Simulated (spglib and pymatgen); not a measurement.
## TmTl in Pm-3m

Space group Pm-3m (No. 221); a = b = c = 3.7162 Å, α = β = γ = 90.00°

```json
[
 {"atom": "Tm", "site": "1b", "symmetry": "m-3m", "x": "0.5000", "y": "0.5000", "z": "0.5000"},
 {"atom": "Tl", "site": "1a", "symmetry": "m-3m", "x": "0.0000", "y": "0.0000", "z": "0.0000"}
]
```

### Question
Do the factor-group analysis of the Γ-point phonons.

### Answer
Point group m-3m, 2 atoms in the primitive cell, 6 modes. Γ = 2T1u. Acoustic: T1u. IR active: T1u. Raman active: none. Silent: none. (Labels as in phonopy's character tables, standard setting.)

### Question
Can this crystal be polar, piezoelectric or chiral, and how many independent tensor components has it?

### Answer
| Item | Value |
|---|---|
| Point group | m-3m |
| Centre of inversion | yes |
| Chiral (Sohncke) group | no |
| Spontaneous polarisation | forbidden |
| Dielectric tensor | 1 independent; non-zero ε11, ε22, ε33 |
| Piezoelectric tensor | all zero |
| Elastic tensor | 3 independent; non-zero C11, C12, C13, C22, C23, C33, C44, C55, C66 |

(Cartesian frame: a along x, b in the xy plane; Voigt indices.)

Coordinates from mp-515 of the Materials Project (computed, not measured). By spglib and pymatgen, symprec 0.01 Å.
